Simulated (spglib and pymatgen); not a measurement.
Sr2Mg: a form to analyse

Space group Cmcm (No. 63); a = 14.7996 Å, b = 5.9321 Å, c = 5.9261 Å, α = β = γ = 90.00°

```csv
atom,site,symmetry,x,y,z
Sr,8g,..m,0.3590,0.2529,0.2500
Mg,4c,m2m,0.0000,0.2586,0.2500
```

Task: Compute the powder pattern for neutron radiation (λ = 1.5401 Å).

Result: Simulated powder pattern, neutron, λ = 1.5401 Å (kinematic, ideal powder, no thermal factors, coherent scattering alone; the 30 strongest lines at most, above 1 %, up to 2θ = 90°):

| 2θ (°) | d (Å) | I/Imax (%) | hkl |
|---|---|---|---|
| 27.90 | 3.195 | 100 | (311) |
| 30.10 | 2.966 | 26 | (020) |
| 30.13 | 2.963 | 26 | (002) |
| 36.38 | 2.467 | 8.6 | (600) |
| 37.14 | 2.418 | 16 | (511) |
| 43.10 | 2.096 | 27 | (022) |
| 47.91 | 1.897 | 10 | (620) |
| 47.93 | 1.896 | 11 | (602) |
| 48.15 | 1.888 | 8.7 | (711) |
| 49.20 | 1.850 | 6.4 | (800) |
| 52.11 | 1.753 | 32 | (331) |
| 52.15 | 1.752 | 32 | (313) |
| 57.64 | 1.597 | 16 | (622) |
| 58.16 | 1.584 | 7.3 | (531) |
| 58.20 | 1.583 | 7.4 | (513) |
| 58.76 | 1.570 | 9.6 | (820) |
| 58.78 | 1.569 | 9.7 | (802) |
| 62.56 | 1.483 | 7.2 | (040) |
| 62.63 | 1.482 | 7.3 | (004) |
| 67.44 | 1.387 | 16 | (822) |
| 69.88 | 1.345 | 21 | (333) |
| 70.99 | 1.326 | 12 | (042) |
| 71.04 | 1.325 | 12 | (024) |
| 73.90 | 1.281 | 22 | (11 1 1) |
| 82.49 | 1.168 | 9.5 | (642) |
| 82.53 | 1.168 | 9.7 | (624) |
| 85.70 | 1.132 | 16 | (351) |
| 85.80 | 1.131 | 17 | (315) |
| 89.56 | 1.093 | 17 | (11 3 1) |
| 89.59 | 1.093 | 18 | (11 1 3) |

Coordinates from mp-1094281 of the Materials Project (computed, not measured). Analysis: spglib and pymatgen, 0.01 Å.
